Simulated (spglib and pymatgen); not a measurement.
```cif
data_Mo4O16Pr2Tl2
_chemical_formula_sum 'Pr2 Tl2 Mo4 O16'
_space_group_name_H-M_alt 'P4/nnc :1'
_space_group_IT_number 126
_space_group_name_Hall 'P 4 2 -1n'
_cell_length_a 6.41509
_cell_length_b 6.41509
_cell_length_c 9.76429
_cell_angle_alpha 90.000
_cell_angle_beta 90.000
_cell_angle_gamma 90.000
loop_
_space_group_symop_operation_xyz
  'x, y, z'
  '-y, x, z'
  '-x, -y, z'
  'y, -x, z'
  'x, -y, -z'
  '-y, -x, -z'
  '-x, y, -z'
  'y, x, -z'
  '-x+1/2, -y+1/2, -z+1/2'
  'y+1/2, -x+1/2, -z+1/2'
  'x+1/2, y+1/2, -z+1/2'
  '-y+1/2, x+1/2, -z+1/2'
  '-x+1/2, y+1/2, z+1/2'
  'y+1/2, x+1/2, z+1/2'
  'x+1/2, -y+1/2, z+1/2'
  '-y+1/2, -x+1/2, z+1/2'
loop_
_atom_site_label
_atom_site_type_symbol
_atom_site_symmetry_multiplicity
_atom_site_Wyckoff_symbol
_atom_site_fract_x
_atom_site_fract_y
_atom_site_fract_z
_atom_site_occupancy
Pr1 Pr 2 a 0.00000 0.00000 0.00000 1
Tl1 Tl 2 b 0.00000 0.00000 0.50000 1
Mo1 Mo 4 d 0.00000 0.50000 0.25000 1
O1 O 16 k 0.30720 0.11472 0.13956 1
```

Task: How many optical modes are there at Γ, of which symmetry, and which show in IR and Raman spectra?

Result: Point group 4/mmm, 24 atoms in the primitive cell, 72 modes. Γ = 3A1g + 5A2g + 4B1g + 4B2g + 10Eg + 4A1u + 6A2u + 3B1u + 3B2u + 10Eu. Acoustic: A2u + Eu. IR active: 5A2u + 9Eu. Raman active: 3A1g + 4B1g + 4B2g + 10Eg. Silent: 5A2g + 4A1u + 3B1u + 3B2u. (Labels as in phonopy's character tables, standard setting.)

Task: Which tensor components does the point group allow?

Result: Point group: 4/mmm
Centre of inversion: yes
Chiral (Sohncke) group: no
Spontaneous polarisation: forbidden
Dielectric tensor: 2 independent; non-zero ε11, ε22, ε33
Piezoelectric tensor: all zero
Elastic tensor: 6 independent; non-zero C11, C12, C13, C22, C23, C33, C44, C55, C66

(Cartesian frame: a along x, b in the xy plane; Voigt indices.)

The structure is the DFT-relaxed one (GGA, GGA+U or r2SCAN) of Materials Project entry mp-17729. By spglib and pymatgen, symprec 0.01 Å.
